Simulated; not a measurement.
Converging the plane-wave cutoff: MgF2 (P2, 6 atoms in the cell)

```
CELL_PARAMETERS angstrom
      4.66720     0.00000     0.00000
      0.00000     4.75863     0.00000
      0.00000     0.00000     3.10779
ATOMIC_POSITIONS crystal
  Mg 0.50000 0.50000 0.51609
  Mg 0.00000 0.00000 0.00000
  F  0.78583 0.17982 0.50000
  F  0.21417 0.82018 0.50000
  F  0.28583 0.32018 0.00000
  F  0.71417 0.67982 0.00000
```

Method of the run: PBEsol, default PAW files made with PBE (plane waves).

Base settings: basis.ecutwfc = 420 eV; kpoints.mp_grid.grid = 4 4 7; hamiltonian.xc = pbesol; hamiltonian.pseudopotentials = {kind: paw} (the program's default PAW files); scf.occupations.method = fermi_dirac; scf.occupations.width = 0.05 eV.

The second cell is the first with its lattice scaled by 0.98.

The mesh stays at the base's, so the ladder's end is converged at best in this setting alone.

The first pressure column holds the program's estimate of the finite-basis (Pulay) stress, which hides part of the cutoff error; the other is without it.

Only quantities that move along the ladder and can be compared are tabulated.

The count of work is k-points × plane waves × bands × iterations; it is no time. 

The starting cell comes from a database of computed structures (which also holds hypothetical and non-ambient phases and stackings), without a prior relaxation at this level. Its lattice was rescaled by up to half a per cent. One atom was moved a little off its site on purpose. In the base run, with a pressure of about -4 GPa the cell is away from its equilibrium volume at this level.

| basis.ecutwfc | free energy less the last step's (meV/atom) | energy of the compressed cell less the first (meV/atom) | pressure (GPa) | pressure without the Pulay estimate (GPa) | largest difference of a force vector from the last step's (eV/Å) | count of work / last |
|---|---|---|---|---|---|---|
| 145 eV | 32158.73 | 34.56 | 1.23 | -1121.57 | 0.773 | 0.080 |
| 170 eV | 16813.68 | -1.01 | 8.40 | -684.46 | 0.762 | 0.099 |
| 190 eV | 9928.01 | 14.96 | -4.75 | -461.62 | 0.373 | 0.11 |
| 210 eV | 5883.07 | 20.41 | -8.88 | -311.09 | 0.259 | 0.11 |
| 230 eV | 3466.26 | -36.15 | -7.77 | -207.68 | 0.224 | 0.12 |
| 250 eV | 2003.10 | -32.21 | -6.31 | -136.32 | 0.096 | 0.16 |
| 295 eV | 530.96 | -6.20 | -4.35 | -49.93 | 0.052 | 0.19 |
| 335 eV | 139.37 | -5.80 | -4.30 | -19.77 | 0.020 | 0.19 |
| 380 eV | 24.75 | -7.65 | -4.48 | -8.07 | 0.002 | 0.23 |
| 420 eV | 4.71 | -7.66 | -4.48 | -5.18 | 0.001 | 0.27 |
| 460 eV | 1.75 | -7.61 | -4.46 | -4.53 | 0.000 | 0.31 |
| 505 eV | 1.56 | -7.61 | -4.46 | -4.47 | 0.000 | 0.36 |
| 565 eV | 1.28 | -7.63 | -4.47 | -4.50 | 0.000 | 0.41 |
| 630 eV | 1.05 | -7.65 | -4.47 | -4.48 | 0.000 | 0.50 |
| 735 eV | 0.91 | -7.66 | -4.47 | -4.49 | 0.000 | 0.62 |
| 840 eV | 0.42 | -7.66 | -4.47 | -4.51 | 0.000 | 0.77 |
| 1010 eV | 0.00 | -7.67 | -4.48 | -4.48 | 0.000 | 1.0 |

State of the free energy at the end of the ladder: still drifting one way, by 0.91 meV/atom over the last two steps, so the last step is no safe reference.

Coarsest basis.ecutwfc that holds the energy of the compressed cell less the first within 1 meV/atom of the last step, with all finer ones: 380 eV, at 0.23 of the last step's count of work; the step before is off by 1.9 meV/atom.

Coarsest basis.ecutwfc that holds the pressure within 1 GPa of the last step, with all finer ones: 295 eV, at 0.19 of the last step's count of work; the step before is off by 1.8 GPa.

The energy difference between the two cells stays within 1 meV/atom of the last step's from 380 eV on, the total only from 735 eV on: much of the error is common to both cells and cancels.

At the lowest cutoff the pressure without the Pulay estimate lies 1120 GPa under the last step's, the usual sign of Pulay stress in an incomplete plane-wave basis.

Keys are those of the program.
